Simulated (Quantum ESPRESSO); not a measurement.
## Worked example: self-consistent single point of Cd3Se (I4/mmm, 4 atoms in the cell) in Quantum ESPRESSO

Level of theory: PBEsol, GBRV 1.5 ultrasoft (PBESOL) pseudopotentials (plane waves; Quantum ESPRESSO).

This input was run:

```fortran
&control
 calculation = 'scf'
 prefix = 'pwscf'
 outdir = './tmp'
 pseudo_dir = './'
 tprnfor = .true.
 tstress = .true.
/
&system
 ibrav = 0
 nat = 4
 ntyp = 2
 ecutwfc = 40
 ecutrho = 200
 occupations = 'smearing'
 smearing = 'fermi-dirac'
 degauss = 0.0073499
/
&electrons
 conv_thr = 1e-10
 mixing_beta = 0.7
/
ATOMIC_SPECIES
Cd   112.4140  cd_pbesol_v1.uspp.F.UPF
Se    78.9710  se_pbesol_v1.uspp.F.UPF
CELL_PARAMETERS angstrom
  -2.0409550000     2.0409550000     6.0870800000
   2.0409550000    -2.0409550000     6.0870800000
   2.0409550000     2.0409550000    -6.0870800000
ATOMIC_POSITIONS crystal
Cd    0.7500000000    0.2500000000    0.5000000000
Cd    0.2500000000    0.7500000000    0.5000000000
Cd    0.5000000000    0.5000000000    0.0000000000
Se    0.0000000000    0.0000000000    0.0000000000
K_POINTS automatic
9 9 9  0 0 0
```

The program printed (abridged):

```
     Message from routine setup:
     using ibrav=0 with symmetry is DISCOURAGED, use correct ibrav instead
     G-vector sticks info
     --------------------
     sticks:   dense  smooth     PW     G-vecs:    dense   smooth      PW
     Sum        1995    1599    507                32755    23419    4179

     bravais-lattice index     =            0
     lattice parameter (alat)  =      12.7306  a.u.
     unit-cell volume          =     684.4354 (a.u.)^3
     number of atoms/cell      =            4
     number of atomic types    =            2
     number of electrons       =        42.00
     number of Kohn-Sham states=           25
     kinetic-energy cutoff     =      40.0000  Ry
     charge density cutoff     =     200.0000  Ry
     scf convergence threshold =      1.0E-10
     mixing beta               =       0.7000
     number of iterations used =            8  plain     mixing
     Exchange-correlation= SLA  PW   PSX  PSC
                           (   1   4  10   8   0   0   0)

     crystal axes: (cart. coord. in units of alat)
               a(1) = (  -0.302959   0.302959   0.903566 )
               a(2) = (   0.302959  -0.302959   0.903566 )
               a(3) = (   0.302959   0.302959  -0.903566 )

     reciprocal axes: (cart. coord. in units 2 pi/alat)
               b(1) = (  0.000000  1.650387  0.553363 )
               b(2) = (  1.650387  0.000000  0.553363 )
               b(3) = (  1.650387  1.650387  0.000000 )

     ./cd_pbesol_v1.uspp.F.UPF
     Pseudo is Ultrasoft + core correction, Zval = 12.0
     Using radial grid of  889 points,  6 beta functions with:
     Q(r) pseudized with  6 coefficients,  rinner =    1.000   1.000   1.000
                                                       1.000   1.000

     ./se_pbesol_v1.uspp.F.UPF
     Pseudo is Ultrasoft + core correction, Zval =  6.0
     Using radial grid of  877 points,  6 beta functions with:
     Q(r) pseudized with  8 coefficients,  rinner =    1.300   1.300   1.300
                                                       1.300   1.300

     atomic species   valence    mass     pseudopotential
     Cd               12.00   112.41400     Cd( 1.00)
     Se                6.00    78.97100     Se( 1.00)

     16 Sym. Ops., with inversion, found

   Cartesian axes

     site n.     atom                  positions (alat units)
         1        Cd     tau(   1) = (   0.0000000   0.3029593   0.4517830  )
         2        Cd     tau(   2) = (   0.3029593   0.0000000   0.4517830  )
         3        Cd     tau(   3) = (   0.0000000   0.0000000   0.9035659  )
         4        Se     tau(   4) = (   0.0000000   0.0000000   0.0000000  )

     number of k points=    75  Fermi-Dirac smearing, width (Ry)=  0.0073
                       cart. coord. in units 2pi/alat
        k(    1) = (   0.0000000   0.0000000   0.0000000), wk =   0.0027435
        k(    2) = (   0.1833763   0.1833763   0.0000000), wk =   0.0109739
        k(    3) = (   0.3667526   0.3667526   0.0000000), wk =   0.0109739
   [... 72 lines left out ...]

     Dense  grid:    32755 G-vectors     FFT dimensions: (  60,  60,  60)

     Smooth grid:    23419 G-vectors     FFT dimensions: (  54,  54,  54)

     Initial potential from superposition of free atoms

     starting charge      40.4998, renormalised to      42.0000

     negative rho (up, down):  5.938E-02 0.000E+00

     Self-consistent Calculation

     iteration #  1     ecut=    40.00 Ry     beta= 0.70
     Davidson diagonalization with overlap
     ethr =  1.00E-02,  avg # of iterations =  2.2

     Threshold (ethr) on eigenvalues was too large:
     Diagonalizing with lowered threshold

     Davidson diagonalization with overlap
     ethr =  8.77E-04,  avg # of iterations =  1.1

     negative rho (up, down):  5.581E-02 0.000E+00

     total energy              =    -386.59987857 Ry
     estimated scf accuracy    <       0.36054441 Ry

     iteration #  2     ecut=    40.00 Ry     beta= 0.70
     Davidson diagonalization with overlap
     ethr =  8.58E-04,  avg # of iterations =  2.1

     negative rho (up, down):  5.744E-02 0.000E+00

     total energy              =    -386.68690534 Ry
     estimated scf accuracy    <       0.27080001 Ry

     iteration #  3     ecut=    40.00 Ry     beta= 0.70
     Davidson diagonalization with overlap
     ethr =  6.45E-04,  avg # of iterations =  2.1

     negative rho (up, down):  5.769E-02 0.000E+00

     total energy              =    -386.74975945 Ry
     estimated scf accuracy    <       0.04522676 Ry

   [... 6 blocks of this kind left out ...]

     iteration # 10     ecut=    40.00 Ry     beta= 0.70
     Davidson diagonalization with overlap
     ethr =  5.78E-12,  avg # of iterations = 12.7

     negative rho (up, down):  5.800E-02 0.000E+00

     total energy              =    -386.75836413 Ry
     estimated scf accuracy    <          1.2E-09 Ry

     iteration # 11     ecut=    40.00 Ry     beta= 0.70
     Davidson diagonalization with overlap
     ethr =  2.82E-12,  avg # of iterations =  2.0

     negative rho (up, down):  5.800E-02 0.000E+00

     End of self-consistent calculation

          k = 0.0000 0.0000 0.0000 (  2903 PWs)   bands (ev):

    -4.8858  -1.3902  -1.1356  -0.9935  -0.5936  -0.5936  -0.4208  -0.3444
    -0.3356  -0.3227  -0.3227   0.0031   0.0031   0.0141   0.2304   0.6661
     2.4103   4.4765   6.0970   6.0970   7.4071  10.3722  10.7076  10.7076
    12.3156

          k = 0.1834 0.1834 0.0000 (  2919 PWs)   bands (ev):

    -4.7950  -1.3137  -1.0471  -0.8916  -0.6224  -0.5250  -0.4039  -0.4008
    -0.3389  -0.3346  -0.3188  -0.1032  -0.0251   0.0119   0.1708   0.5045
     2.4578   4.7287   5.4822   5.8267   8.7049   9.3047   9.4619  11.3062
    13.0051

   [... 73 blocks of this kind left out ...]

     the Fermi energy is     8.0137 ev

!    total energy              =    -386.75836413 Ry
     estimated scf accuracy    <          2.9E-11 Ry
     smearing contrib. (-TS)   =      -0.00259027 Ry
     internal energy E=F+TS    =    -386.75577386 Ry

     The total energy is F=E-TS. E is the sum of the following terms:
     one-electron contribution =     -86.88420590 Ry
     hartree contribution      =      79.61602803 Ry
     xc contribution           =    -146.31745781 Ry
     ewald contribution        =    -233.17013819 Ry

     convergence has been achieved in  11 iterations

     negative rho (up, down):  5.800E-02 0.000E+00

     Forces acting on atoms (cartesian axes, Ry/au):

     atom    1 type  1   force =    -0.00000000    0.00000000    0.00000000
   [... zero for the other atoms too ...]

     Total force =     0.000000     Total SCF correction =     0.000000

     negative rho (up, down):  5.800E-02 0.000E+00
          total   stress  (Ry/bohr**3)                   (kbar)     P=      -38.87
  -0.00031907  -0.00000000  -0.00000000          -46.94       -0.00       -0.00
  -0.00000000  -0.00031907  -0.00000000           -0.00      -46.94       -0.00
   0.00000000   0.00000000  -0.00015457            0.00        0.00      -22.74

   JOB DONE.
```

The run converged in 11 iterations.

The starting cell comes from a database of computed structures (which also holds hypothetical and non-ambient phases and stackings), without a prior relaxation at this level. With a pressure of about -4 GPa the cell is away from its equilibrium volume at this level. The run gives no clean gap (levels at the Fermi energy touch, overlap or are partly filled at this smearing), which alone does not show that the compound is a metal.

Cost on one core of a shared machine: roughly 5 min.
